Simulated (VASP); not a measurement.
# CrInF2: structure and properties in VASP, part 2 of 6

Aim: relax CrInF2, then compute properties on the relaxed cell. The cell is invented: other elements were put on sites of a known structure type. It may not be a known or stable phase.

VASP 6.6.1, plane waves and PAW; the level of theory is named at each step.

Still holding for the runs below: The cell holds one magnetic atom, so no antiferromagnetic order fits into it. The k-mesh is coarse for a metal. Oxides and halides of Cr are often magnetic insulators, and a metal at this level, without U or exact exchange, may be an artefact.

So far, moment of the cell, from the last line of the log (μB): step 2 (rough relaxation of the start cell) 4.62.

### Step 3. Full relaxation (BEEF-vdW)

Level of this step: BEEF-vdW, spin-polarised from a ferromagnetic start (one magnetic atom a cell); plane waves and PAW (Cr_pv, In_d, F); invented cell (VASP).

Properties are meant for the cell that this level of theory prefers, so cell and atoms are relaxed first (ISIF = 3) until forces and stress are small; EDIFFG sets the threshold.

INCAR

```
SYSTEM = CrInF2
PREC = Accurate
ENCUT = 520
EDIFF = 1E-06
NELM = 100
ISMEAR = 0
SIGMA = 0.05
LREAL = .FALSE.
ALGO = Normal
GGA = BF
LUSE_VDW = .TRUE.
ZAB_VDW = -1.8867
LASPH = .TRUE.
NBANDS = 27
ISPIN = 2
MAGMOM = 3 0 0 0
LMAXMIX = 4
LORBIT = 11
LWAVE = .FALSE.
LCHARG = .FALSE.
KPAR = 2
IBRION = 2
NSW = 60
ISIF = 3
EDIFFG = -0.01
```

POSCAR

```
CrInF2
1.0
    3.0105998722      0.0000000000      0.0000000000
    0.0000000000      3.0105998722      0.0000000000
    0.0000000000      0.0000000000      7.1868309103
Cr In F
1 1 2
Direct
    0.0000000000      0.0000000000      0.0000000000
    0.0000000000      0.0000000000      0.5000000000
    0.5000000000      0.5000000000      0.1738593984
    0.5000000000      0.5000000000      0.8261406016
```

KPOINTS

```
Automatic mesh
0
Gamma
7 7 3
0 0 0
```

Potentials, in the order of the species: Cr_pv, In_d and F (PBE family, release 64).

The run is started by

```sh
> mpirun -np 2 vasp_std
```

Log:

```text
[banner, memory and clock lines left out]
running    2 mpi-ranks, on    1 nodes
 distrk:  each k-point on    1 cores,    2 groups
 distr:  one band on    1 cores,    1 groups

 POSCAR found type information on POSCAR CrInF
 POSCAR found :  3 types and       4 ions

     **************************************************************************
     Initializing libbeef V0.1.3 with the BEEF-vdW functional.
     **************************************************************************

 [... a notice as in an earlier step ...]

 [... a notice as in an earlier step ...]

 LDA part: xc-table for (Slater+PW92), standard interpolation
 POSCAR, INCAR and KPOINTS ok, starting setup
 FFT: planning ... GRIDC
 FFT: planning ... GRID_SOFT
 FFT: planning ... GRID
 WAVECAR not read
 entering main loop
       N       E                     dE             d eps       ncg     rms          rms(c)
DAV:   1     0.472949650237E+03    0.47295E+03   -0.20776E+04  2184   0.182E+03
DAV:   2     0.390142352650E+02   -0.43394E+03   -0.41271E+03  2346   0.474E+02
DAV:   3    -0.111622966148E+02   -0.50177E+02   -0.49239E+02  2406   0.169E+02
DAV:   4    -0.130067961489E+02   -0.18445E+01   -0.18352E+01  2447   0.334E+01
DAV:   5    -0.130788922185E+02   -0.72096E-01   -0.72053E-01  2980   0.629E+00    0.122E+01
DAV:   6    -0.137105930168E+02   -0.63170E+00   -0.48165E+01  2454   0.317E+01    0.183E+01
DAV:   7    -0.112161726859E+02    0.24944E+01   -0.43080E+00  2391   0.218E+01    0.891E+00
DAV:   8    -0.109174954963E+02    0.29868E+00   -0.39595E+00  2698   0.892E+00    0.440E+00
DAV:   9    -0.109419292059E+02   -0.24434E-01   -0.24648E-01  2269   0.305E+00    0.146E+00
DAV:  10    -0.109315158583E+02    0.10413E-01   -0.13486E-01  2342   0.197E+00    0.116E+00
DAV:  11    -0.109333854847E+02   -0.18696E-02   -0.44654E-02  2274   0.142E+00    0.416E-01
DAV:  12    -0.109345525973E+02   -0.11671E-02   -0.28391E-03  2397   0.377E-01    0.246E-01
DAV:  13    -0.109347180136E+02   -0.16542E-03   -0.39535E-04  2900   0.136E-01    0.164E-01
DAV:  14    -0.109350509044E+02   -0.33289E-03   -0.43046E-04  2276   0.149E-01    0.120E-01
DAV:  15    -0.109350069517E+02    0.43953E-04   -0.19115E-04  2417   0.837E-02    0.624E-02
DAV:  16    -0.109350251196E+02   -0.18168E-04   -0.40307E-05  2367   0.443E-02    0.368E-02
DAV:  17    -0.109350317195E+02   -0.65999E-05   -0.98591E-06  2187   0.217E-02    0.197E-02
DAV:  18    -0.109350363632E+02   -0.46438E-05   -0.63478E-06  2060   0.160E-02    0.597E-03
DAV:  19    -0.109350364675E+02   -0.10423E-06   -0.97884E-07  1457   0.648E-03
   1 F= -.10935036E+02 E0= -.10931426E+02  d E =-.109350E+02  mag=     4.4869
 curvature:   0.00 expect dE= 0.000E+00 dE for cont linesearch  0.000E+00
 trial: gam= 0.00000 g(F)=  0.366E-02 g(S)=  0.109E-01 ort = 0.000E+00 (trialstep = 0.100E+01)
 search vector abs. value=  0.146E-01
 bond charge predicted
       N       E                     dE             d eps       ncg     rms          rms(c)
DAV:   1    -0.109824828409E+02   -0.47446E-01   -0.32301E+00  2187   0.137E+01    0.170E+00
DAV:   2    -0.109582168288E+02    0.24266E-01   -0.92245E-02  2229   0.269E+00    0.115E+00
DAV:   3    -0.109507045710E+02    0.75123E-02   -0.15770E-02  2836   0.994E-01    0.754E-01
DAV:   4    -0.109491482017E+02    0.15564E-02   -0.14139E-02  2521   0.765E-01    0.408E-01
DAV:   5    -0.109489465230E+02    0.20168E-03   -0.17339E-03  2688   0.262E-01    0.261E-01
DAV:   6    -0.109487458880E+02    0.20064E-03   -0.20002E-03  2475   0.291E-01    0.182E-01
DAV:   7    -0.109485880649E+02    0.15782E-03   -0.11041E-03  2746   0.216E-01    0.901E-02
DAV:   8    -0.109485586317E+02    0.29433E-04   -0.82146E-05  2549   0.618E-02    0.430E-02
DAV:   9    -0.109485538291E+02    0.48026E-05   -0.12977E-05  2528   0.207E-02    0.219E-02
DAV:  10    -0.109485573206E+02   -0.34915E-05   -0.55274E-06  1965   0.153E-02    0.703E-03
DAV:  11    -0.109485572852E+02    0.35417E-07   -0.42919E-07  1215   0.571E-03
   2 F= -.10948557E+02 E0= -.10944904E+02  d E =-.135208E-01  mag=     4.4890
[... from here on, the cycles between the ionic steps are left out ...]
   3 F= -.10974563E+02 E0= -.10971419E+02  d E =-.395266E-01  mag=     4.4835
   4 F= -.10976381E+02 E0= -.10973440E+02  d E =-.413444E-01  mag=     4.4829
   5 F= -.10985134E+02 E0= -.10982009E+02  d E =-.875305E-02  mag=     4.4829
   6 F= -.10985975E+02 E0= -.10982700E+02  d E =-.959432E-02  mag=     4.4830
   7 F= -.10986026E+02 E0= -.10982774E+02  d E =-.964567E-02  mag=     4.4830
   8 F= -.10987621E+02 E0= -.10984185E+02  d E =-.159433E-02  mag=     4.4830
   9 F= -.10987620E+02 E0= -.10984193E+02  d E =-.159361E-02  mag=     4.4830
  10 F= -.10987614E+02 E0= -.10984190E+02  d E =-.158784E-02  mag=     4.4830
  11 F= -.10987617E+02 E0= -.10984193E+02  d E =-.159078E-02  mag=     4.4830
  12 F= -.10987619E+02 E0= -.10984195E+02  d E =-.159257E-02  mag=     4.4830
 curvature:  -0.17 expect dE=-0.243E-04 dE for cont linesearch -0.415E-06
 ZBRENT: accuracy reached
 trial: gam= 0.03752 g(F)=  0.182E-04 g(S)=  0.125E-03 ort = 0.717E-04 (trialstep = 0.151E+01)
 search vector abs. value=  0.151E-03
 bond charge predicted
       N       E                     dE             d eps       ncg     rms          rms(c)
DAV:   1    -0.109904486105E+02   -0.28290E-02   -0.88876E-02  2226   0.287E+00    0.465E-01
DAV:   2    -0.109878890175E+02    0.25596E-02   -0.13286E-02  2289   0.884E-01    0.358E-01
DAV:   3    -0.109877777110E+02    0.11131E-03   -0.10149E-03  2372   0.251E-01    0.129E-01
DAV:   4    -0.109877570195E+02    0.20692E-04   -0.36767E-04  2674   0.150E-01    0.102E-01
DAV:   5    -0.109877697375E+02   -0.12718E-04   -0.87505E-05  2391   0.723E-02    0.866E-02
DAV:   6    -0.109877396032E+02    0.30134E-04   -0.26168E-05  2501   0.404E-02    0.400E-02
DAV:   7    -0.109877263420E+02    0.13261E-04   -0.19989E-05  2810   0.480E-02    0.155E-02
DAV:   8    -0.109877285302E+02   -0.21882E-05   -0.56126E-06  2578   0.196E-02    0.966E-03
DAV:   9    -0.109877269311E+02    0.15991E-05   -0.12645E-06  1402   0.886E-03    0.474E-03
DAV:  10    -0.109877272306E+02   -0.29945E-06   -0.31879E-07  1140   0.552E-03
  13 F= -.10987727E+02 E0= -.10984265E+02  d E =-.108176E-03  mag=     4.4830
 trial-energy change:   -0.000108  1 .order   -0.000106   -0.000220    0.000008
 step:   1.4563(harm=  1.4563)  dis= 0.00083  next Energy=   -10.987725 (dE=-0.106E-03)
 reached required accuracy - stopping structural energy minimisation
```

It took 18 min on 2 MPI ranks of AMD EPYC 7R43, shared host; peak memory 0.81 GiB.

Parts of OUTCAR (step 3):

```text
  LATTYP: Found a simple tetragonal cell.
 ALAT       =     3.0105998722
 C/A-ratio  =     2.3871757176

The static configuration has the point symmetry D_4h.

 Found     20 irreducible k-points:

   k-points           NKPTS =     20   k-points in BZ     NKDIM =     20   number of bands    NBANDS=     27

   dimension x,y,z NGX =    24 NGY =   24 NGZ =   54
   dimension x,y,z NGXF=    48 NGYF=   48 NGZF=  108

   ENCUT  =  520.0 eV  38.22 Ry    6.18 a.u.   5.60  5.60 13.36*2*pi/ulx,y,z

   NELECT =      39.0000    total number of electrons

 E-fermi :   4.7595

 spin component 1
 k-point     1 :       0.0000    0.0000    0.0000
  band No.  band energies     occupation
    ...
     16       0.0775      1.00000
     17       0.1252      1.00000
     18       2.5684      1.00000
     19       3.7217      1.00000
     20       4.5832      1.00000
     21       4.8696      0.00092
     22       4.8696      0.00092
     23       4.9226      0.00000
     24       5.7364      0.00000
     25      11.1142      0.00000
    ...

 k-point     2 :       0.1429    0.0000    0.0000
  band No.  band energies     occupation
    ...
     17       0.2839      1.00000
     18       2.8349      1.00000
     19       3.7426      1.00000
     20       4.4326      1.00000
     21       4.6063      0.99999
     22       4.7893      0.19960
     23       5.5096      0.00000
     24       6.2761      0.00000
     25      10.8541      0.00000
     26      11.1146      0.00000
    ...

 k-point     3 :       0.2857    0.0000    0.0000
  band No.  band energies     occupation
    ...
     18       3.1552      1.00000
     19       4.0013      1.00000
     20       4.1233      1.00000
     21       4.5976      1.00000
     22       4.6631      0.99682
     23       6.3660      0.00000
     24       6.9023      0.00000
     25       7.6030      0.00000
     26      11.1146      0.00000
     27      13.3533      0.00000

 k-point     4 :       0.4286    0.0000    0.0000
  band No.  band energies     occupation
    ...
     19       3.7231      1.00000
     20       3.9909      1.00000
     21       4.4304      1.00000
     22       4.4912      1.00000
     23       4.7132      0.90473
     24       7.2701      0.00000
     25       9.3821      0.00000
     26      11.1078      0.00000
     27      11.8089      0.00000

Total vdW correction in eV:      7.5537553

  Total       -0.0140413     -0.0140413     -0.0180576      0.0000000     -0.0000000     -0.0000000
  in kB       -0.3337473     -0.3337473     -0.4292105      0.0000000     -0.0000000     -0.0000000
  external PRESSURE =      -0.3655684 kB  Pullay stress =       0.0000000 kB

  energy-cutoff  :      520.00
  volume of cell :       67.41
      direct lattice vectors                 reciprocal lattice vectors
     2.971041468 -0.000000000  0.000000000     0.336582310 -0.000000000  0.000000000
    -0.000000000  2.971041468  0.000000000    -0.000000000  0.336582310  0.000000000
    -0.000000000 -0.000000000  7.636300263    -0.000000000 -0.000000000  0.130953468

 POSITION                                       TOTAL-FORCE (eV/Angst)
 -----------------------------------------------------------------------------------
      0.00000      0.00000      0.00000         0.000000      0.000000      0.000000
     -0.00000     -0.00000      3.81815         0.000000      0.000000      0.000000
      1.48552      1.48552      1.23349        -0.000000     -0.000000      0.009919
      1.48552      1.48552      6.40281         0.000000      0.000000     -0.009919
 -----------------------------------------------------------------------------------
    total drift:                                0.000000     -0.000000      0.000000

  FREE ENERGIE OF THE ION-ELECTRON SYSTEM (eV)
  ---------------------------------------------------
  free  energy   TOTEN  =       -10.9877272306 eV

  energy  without entropy=      -10.9808029373  energy(sigma->0) =      -10.98426508

Total vdW correction in eV:      7.5537642

 total charge
# of ion       s       p       d       tot
------------------------------------------
    1        0.120   6.068   4.174  10.362
    2        1.096   0.426   9.841  11.363
    3        1.746   4.330   0.000   6.076
    4        1.746   4.330   0.000   6.076
--------------------------------------------------
tot          4.709  15.153  14.016  33.878

 magnetization (x)
# of ion       s       p       d       tot
------------------------------------------
    1        0.036   0.023   3.972   4.031
    2        0.001   0.030   0.001   0.032
    3        0.008   0.016   0.000   0.024
    4        0.008   0.016   0.000   0.024
--------------------------------------------------
tot          0.053   0.085   3.973   4.111

[... 2 parts as in an earlier step ...]

[... 11 further parts left out ...]
```

CONTCAR:

```
CrInF2
   1.00000000000000
     2.9710414676268022   -0.0000000000000000    0.0000000000000000
    -0.0000000000000000    2.9710414676268022    0.0000000000000000
    -0.0000000000000000   -0.0000000000000000    7.6363002631624219
  Cr              In              F
     1     1     2
Direct
     0.0000000000000000    0.0000000000000000    0.0000000000000000
     0.0000000000000000    0.0000000000000000    0.5000000000000000
     0.5000000000000000    0.5000000000000000    0.1615299455200160
     0.5000000000000000    0.5000000000000000    0.8384700544799839
```

Step by step:

| step | energy less that of the first step (eV) | largest force (eV/Å) | pressure (GPa) | volume (Å³) |
| --- | --- | --- | --- | --- |
| 1 | 0.0000 | 0.1947 | 0.17 | 65.14 |
| 2 | -0.0135 | 0.2130 | 0.23 | 65.30 |
| 3 | -0.0395 | 0.2235 | 0.48 | 65.74 |
| 4 | -0.0413 | 0.2116 | 0.72 | 65.93 |
| 5 | -0.0501 | 0.1080 | 0.06 | 67.13 |
| 6 | -0.0509 | 0.0531 | -0.29 | 67.79 |
| 7 | -0.0510 | 0.0628 | -0.24 | 67.68 |
| 8 | -0.0526 | 0.0174 | 0.12 | 67.25 |
| 9 | -0.0526 | 0.0157 | 0.14 | 67.27 |
| 10 | -0.0526 | 0.0107 | 0.10 | 67.29 |
| 11 | -0.0526 | 0.0117 | 0.08 | 67.28 |
| 12 | -0.0526 | 0.0137 | 0.10 | 67.27 |
| 13 | -0.0527 | 0.0099 | -0.04 | 67.41 |

| conventional cell, symmetrised | before | after | change |
| --- | --- | --- | --- |
| a (Å) | 3.011 | 2.971 | -1.3 % |
| b (Å) | 3.011 | 2.971 | -1.3 % |
| c (Å) | 7.187 | 7.636 | +6.3 % |
| volume (Å³/atom) | 16.28 | 16.85 | +3.5 % |

The atoms that moved most (Å, as changes of fractional coordinates times the final cell):

| atom | dx | dy | dz | length |
| --- | --- | --- | --- | --- |
| F3 | 0.000 | 0.000 | -0.094 | 0.094 |
| F4 | 0.000 | 0.000 | 0.094 | 0.094 |

Final coordinates:

```xyz
4
Lattice="2.9710 0.0000 0.0000 0.0000 2.9710 0.0000 0.0000 0.0000 7.6363" Properties=species:S:1:pos:R:3 pbc="T T T"
Cr    0.0000    0.0000    0.0000
In    0.0000    0.0000    3.8182
F     1.4855    1.4855    1.2335
F     1.4855    1.4855    6.4028
```

Numbers from this step:

```yaml
irreducible_k_points: 20
free_energy_toten: -10.99 eV
energy_at_zero_smearing: -10.98 eV
fermi_energy: 4.760 eV
pressure: -0.03656 GPa
moment_of_the_cell_from_the_last_line_of_the_log: 4.483 μB
scf_cycles_over_all_ionic_steps: 120
```

Spin moment in the PAW sphere by atom:

| atom | spin moment in the PAW sphere (μB) |
| --- | --- |
| Cr1 | 4.03 |
| In2 | 0.03 |
| F3 | 0.02 |
| F4 | 0.02 |

It ends with a largest force of 0.010 eV/Å and a pressure of -0.04 GPa.

(Continued in part 3 of 6.)

[Lines on the potential files, build, host, timing and source positions are cut from VASP's logs without a mark.]

[Logs are printed without paths, hosts, clocks, repeated set-up lines and the standing remarks that a program may print on its own settings, such as how far it seeks lower states.]

[Hosts, paths, dates, database ids (printed as entryN), source tags and the programs' standing remarks are cut or masked in the printed files.]

[A measured line is paired with the nearest computed mode of its activity, which favours agreement.]

[In band tables of VASP the shares of atoms and orbitals are scaled to a sum of 1 inside the atoms' spheres.]
